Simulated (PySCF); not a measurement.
Gas-phase reaction: H2BNH2 + 2 NH + 2 B → 3 HBNH

Computed with PySCF and rigid-rotor harmonic-oscillator thermochemistry at 1 bar. † marks an energy on the PBE0/def2-TZVP geometry and frequencies. MP2 and CCSD(T) freeze the core. Open shells (unrestricted): NH (multiplicity 3), B (multiplicity 2, electronic degeneracy 6); the rest are closed-shell singlets. Spin-orbit splitting is ignored; it lowers the true energy and changes the entropy of B. H2BNH2, HBNH: computed as isolated molecules; such fragments, hydroxides, amides, oligomers or adducts are transient or little studied in the gas. MP2 isn't extrapolated to the basis-set limit; its ΔH°(298 K) is -1680.8 kJ in def2-SVP and -1686.5 kJ in def2-TZVPP. CCSD(T) isn't extrapolated to the basis-set limit; its ΔH°(298 K) is -1563.0 kJ in def2-SVP and -1558.2 kJ in def2-TZVPP. The harmonic model lacks anharmonicity and excited electronic states, which grow with temperature; levels with a mode under 35 cm⁻¹ are left out.

```json
[
 {"level": "CCSD(T)/def2-SVP†", "ΔE electronic, kJ": "-1587", "ΔH°(298 K), kJ": "-1563", "ΔS°(298 K), J/K": "-268", "ΔG°(1400 K), kJ": "-1189"},
 {"level": "MP2/def2-SVP†", "ΔE electronic, kJ": "-1705", "ΔH°(298 K), kJ": "-1681", "ΔS°(298 K), J/K": "-268", "ΔG°(1400 K), kJ": "-1307"},
 {"level": "PBE0/def2-QZVP†", "ΔE electronic, kJ": "-1643", "ΔH°(298 K), kJ": "-1619", "ΔS°(298 K), J/K": "-268", "ΔG°(1400 K), kJ": "-1245"},
 {"level": "PBE0/def2-SVP†", "ΔE electronic, kJ": "-1674", "ΔH°(298 K), kJ": "-1650", "ΔS°(298 K), J/K": "-268", "ΔG°(1400 K), kJ": "-1277"},
 {"level": "r2SCAN/def2-TZVP†", "ΔE electronic, kJ": "-1646", "ΔH°(298 K), kJ": "-1622", "ΔS°(298 K), J/K": "-268", "ΔG°(1400 K), kJ": "-1249"}
]
```
ΔH° is lowest at MP2/def2-SVP† and highest at CCSD(T)/def2-SVP†. No reference value is set beside these.
